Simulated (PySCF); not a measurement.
Constitutional and geometric isomers with formula C2H5NO. Gas-phase values, no solvent. One relaxed conformer stands for each flexible species; it need not be the lowest. Strings in code marks are SMILES.

These are B3LYP-D3(BJ)/def2-TZVP in PySCF values and carry that method's errors. B3LYP has the VWN-RPA correlation part, as in Gaussian. Delta-SCF ions had no search for a lower state. Excitations are Tamm–Dancoff values on a coarser integration grid. The basis has no diffuse functions, so Rydberg states are missing or too high.

| species | HOMO–LUMO gap (eV) | T1 excitation (TDA) (eV) | S1–T1 gap (TDA) (eV) | vertical ionisation energy (Delta-SCF) (eV) |
|---|---|---|---|---|
| `C1NCO1` | 7.20 | 5.69 | 0.34 | 9.16 |
| `C(=O)(N)C` | 7.49 | 5.18 | 0.53 | 9.78 |
| `OC(N)=C` | 6.41 | 4.42 | 0.98 | 8.49 |
| `N(C=O)C` (C–N–C–O torsion 0°) | 7.63 | 5.25 | 0.53 | 9.98 |
| `[H]/N=C\OC` (C–O–C–N torsion 0°) | 8.08 | 5.32 | 1.20 | 10.57 |
| `N(=C/CO)/[H]` (N–C–C–O torsion -4°, C–C–O–H torsion -74°) | 7.00 | 4.56 | 0.90 | 10.05 |
